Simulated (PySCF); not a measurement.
Gas-phase reaction: 3 CH₃SiH + Si₂H₅ + 2 CH₄ ⇌ 5 CH₃SiH₂

Energies from PySCF, thermal terms from the rigid-rotor harmonic-oscillator model, ideal gas at 1 bar. † marks an energy on the PBE0/def2-TZVP geometry and frequencies; other levels use their own. CCSD(T) freezes the core. Open shells (unrestricted): Si₂H₅ (multiplicity 2), CH₃SiH₂ (multiplicity 2); the rest are closed-shell singlets. B3LYP is the form with VWN-RPA correlation. CH₃SiH, Si₂H₅, CH₃SiH₂: computed as isolated molecules; such fragments, hydroxides, amides, oligomers or adducts are transient or little studied in the gas. CCSD(T) isn't extrapolated to the basis-set limit; its ΔH°(298 K) is 4.2 kJ in def2-SVP and 4.0 kJ in def2-TZVPP. The harmonic model lacks anharmonicity and excited electronic states, which grow with temperature; levels with a mode under 35 cm⁻¹ are left out. Internal rotation in CH₃SiH, Si₂H₅, CH₃SiH₂ is treated as a harmonic vibration of one conformer, which makes the entropy rough.

ΔH° and ΔS° at 298 K: B3LYP/def2-TZVP† -1 kJ, -108 J/K; CCSD(T)/def2-SVP† 4 kJ, -108 J/K; HF/def2-TZVP† -136 kJ, -108 J/K; PBE/def2-SVP -35 kJ, -113 J/K; ωB97M-V/def2-TZVP† 28 kJ, -108 J/K.

With the heat capacities included, give log10 K (1 bar) at 500, 600, 800, 1600, 1800 K from B3LYP/def2-TZVP†, CCSD(T)/def2-SVP†, HF/def2-TZVP†, PBE/def2-SVP, ωB97M-V/def2-TZVP†.


```csv
T (K),B3LYP/def2-TZVP†,CCSD(T)/def2-SVP†,HF/def2-TZVP†,PBE/def2-SVP,ωB97M-V/def2-TZVP†
500,-5.5,-6.1,8.6,-2.2,-8.6
600,-5.5,-6.0,6.2,-2.8,-8.1
800,-5.5,-5.8,3.3,-3.5,-7.4
1600,-5.1,-5.3,-0.7,-4.3,-6.1
1800,-5.1,-5.2,-1.1,-4.3,-5.9
```
